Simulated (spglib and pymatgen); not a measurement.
YIn$_{2}$Ni$_{9}$ in P4/mbm

Space group P4/mbm (No. 127); a = 8.223 Å, b = 8.223 Å, c = 4.828 Å, α = 90.00°, β = 90.00°, γ = 90.00°

```tsv
atom	site	symmetry	x	y	z
Y	2a	4/m..	0.0000	0.0000	0.0000
In	4g	m.2m	0.1244	0.3756	0.0000
Ni	2c	m.mm	0.0000	0.5000	0.5000
Ni	8j	m..	0.0633	0.2058	0.5000
Ni	8k	..m	0.3235	0.1765	0.2487
```

**Question.** Generate every atomic position in the conventional cell.

**Answer.** 24 atoms, in fractional coordinates:

| atom | x | y | z |
|---|---|---|---|
| Y | 0.0000 | 0.0000 | 0.0000 |
| Y | 0.5000 | 0.5000 | 0.0000 |
| In | 0.1244 | 0.3756 | 0.0000 |
| In | 0.3756 | 0.8756 | 0.0000 |
| In | 0.6244 | 0.1244 | 0.0000 |
| In | 0.8756 | 0.6244 | 0.0000 |
| Ni | 0.0000 | 0.5000 | 0.5000 |
| Ni | 0.5000 | 0.0000 | 0.5000 |
| Ni | 0.0633 | 0.2058 | 0.5000 |
| Ni | 0.2058 | 0.9367 | 0.5000 |
| Ni | 0.2942 | 0.4367 | 0.5000 |
| Ni | 0.4367 | 0.7058 | 0.5000 |
| Ni | 0.5633 | 0.2942 | 0.5000 |
| Ni | 0.7058 | 0.5633 | 0.5000 |
| Ni | 0.7942 | 0.0633 | 0.5000 |
| Ni | 0.9367 | 0.7942 | 0.5000 |
| Ni | 0.1765 | 0.6765 | 0.2487 |
| Ni | 0.1765 | 0.6765 | 0.7513 |
| Ni | 0.3235 | 0.1765 | 0.2487 |
| Ni | 0.3235 | 0.1765 | 0.7513 |
| Ni | 0.6765 | 0.8235 | 0.2487 |
| Ni | 0.6765 | 0.8235 | 0.7513 |
| Ni | 0.8235 | 0.3235 | 0.2487 |
| Ni | 0.8235 | 0.3235 | 0.7513 |

The structure is the DFT-relaxed one (GGA, GGA+U or r2SCAN) of Materials Project entry mp-672335. Worked out with spglib and pymatgen to 0.01 Å.
